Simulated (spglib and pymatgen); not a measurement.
```
CELL_PARAMETERS angstrom
      3.36184    -4.44538     0.00000
      3.36184     4.44538     0.00000
     -3.01965     0.00000     6.57898
ATOMIC_POSITIONS crystal
  Na 0.33312 0.66688 0.75000
  Na 0.66688 0.33312 0.25000
  Ge 0.31407 0.68593 0.25000
  Ge 0.68593 0.31407 0.75000
  Sb 0.00000 0.00000 0.50000
  Sb 0.00000 0.00000 0.00000
  O  0.07914 0.92086 0.75000
  O  0.92086 0.07914 0.25000
  O  0.09201 0.68717 0.38447
  O  0.90799 0.31283 0.61553
  O  0.31283 0.90799 0.11553
  O  0.68717 0.09201 0.88447
  O  0.37099 0.24553 0.57770
  O  0.62901 0.75447 0.42230
  O  0.75447 0.62901 0.92230
  O  0.24553 0.37099 0.07770
```

Q: Give the reciprocal lattice vectors (with 2π) and the volume of the Brillouin zone.

A: rows in 1/Å:
```
 0.9345  -0.7067   0.4289
 0.9345   0.7067   0.4289
 0.0000   0.0000   0.9550
```

Zone volume 1.261 Å⁻³.

Q: How many irreducible k-points remain of a Γ-centred 5×5×4 mesh, with time reversal?

A: 33 of 100.

Coordinates from mp-6526 of the Materials Project (computed, not measured). (spglib and pymatgen; tolerance 0.01 Å.)
